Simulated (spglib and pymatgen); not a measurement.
## La(CoB)2 in I4/mmm

```cif
data_B4Co4La2
_chemical_formula_sum 'La2 Co4 B4'
_space_group_name_H-M_alt 'I4/mmm'
_space_group_IT_number 139
_space_group_name_Hall '-I 4 2'
_cell_length_a 3.58450
_cell_length_b 3.58450
_cell_length_c 10.24787
_cell_angle_alpha 90.000
_cell_angle_beta 90.000
_cell_angle_gamma 90.000
loop_
_atom_site_label
_atom_site_type_symbol
_atom_site_symmetry_multiplicity
_atom_site_Wyckoff_symbol
_atom_site_fract_x
_atom_site_fract_y
_atom_site_fract_z
_atom_site_occupancy
La1 La 2 a 0.00000 0.00000 0.00000 1
Co1 Co 4 d 0.00000 0.50000 0.25000 1
B1 B 4 e 0.00000 0.00000 0.33121 1
```

Task: Describe the stacking of atomic layers parallel to (110) and the surface mesh of an ideal cut.

Result: Surface mesh 5.069 Å × 5.717 Å, angle 116.3°, area 25.97 Å². The stacking repeats (up to a lateral shift) every 2.535 Å. Layers (atoms within 0.1 Å grouped), per mesh:

```csv
layer,height (Å),atoms,gap to next (Å)
1,0.00,Co2,1.27
2,1.27,B2 La,1.27
```

The structure is the DFT-relaxed one (GGA, GGA+U or r2SCAN) of Materials Project entry mp-2967. By spglib and pymatgen, symprec 0.01 Å.
